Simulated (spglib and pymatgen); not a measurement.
```yaml
crystal:
  lattice:
    - [-3.84891, 3.84891, 3.93216]
    - [3.84891, -3.84891, 3.93216]
    - [3.84891, 3.84891, -3.93216]
  atoms:
    - { symbol: Pr, position: [0.25000, 0.25000, 0.00000] }
    - { symbol: Pr, position: [0.75000, 0.75000, 0.00000] }
    - { symbol: Ni, position: [0.30009, 0.80009, 0.77366] }
    - { symbol: Ni, position: [0.69991, 0.19991, 0.22634] }
    - { symbol: Ni, position: [0.80009, 0.02643, 0.50000] }
    - { symbol: Ni, position: [0.19991, 0.97357, 0.50000] }
    - { symbol: Ni, position: [0.02643, 0.52643, 0.22634] }
    - { symbol: Ni, position: [0.97357, 0.47357, 0.77366] }
    - { symbol: Ni, position: [0.52643, 0.30009, 0.50000] }
    - { symbol: Ni, position: [0.47357, 0.69991, 0.50000] }
    - { symbol: Sn, position: [0.33938, 0.83938, 0.17876] }
    - { symbol: Sn, position: [0.66062, 0.16062, 0.82124] }
    - { symbol: Sn, position: [0.83938, 0.66062, 0.50000] }
    - { symbol: Sn, position: [0.16062, 0.33938, 0.50000] }
```

**Question.** Convert this structure to an XYZ file.

**Answer.** 
```xyz
14
Lattice="-3.8489 3.8489 3.9322 3.8489 -3.8489 3.9322 3.8489 3.8489 -3.9322" Properties=species:S:1:pos:R:3 pbc="T T T"
Pr     0.0000     0.0000     1.9661
Pr     0.0000     0.0000     5.8982
Ni     4.9022     1.0533     1.2839
Ni    -1.0533     2.7956     2.6482
Ni    -1.0533     4.9022     1.2839
Ni     4.9022    -1.0533     2.6482
Ni     2.7956    -1.0533     1.2839
Ni     1.0533     4.9022     2.6482
Ni     1.0533     2.7956     1.2839
Ni     2.7956     1.0533     2.6482
Sn     2.6125    -1.2364     3.9322
Sn     1.2364     5.0853     0.0000
Sn     1.2364     2.6125     3.9322
Sn     2.6125     1.2364     0.0000
```

The structure is the DFT-relaxed one (GGA, GGA+U or r2SCAN) of Materials Project entry mp-1104946. Analysis: spglib and pymatgen, 0.01 Å.
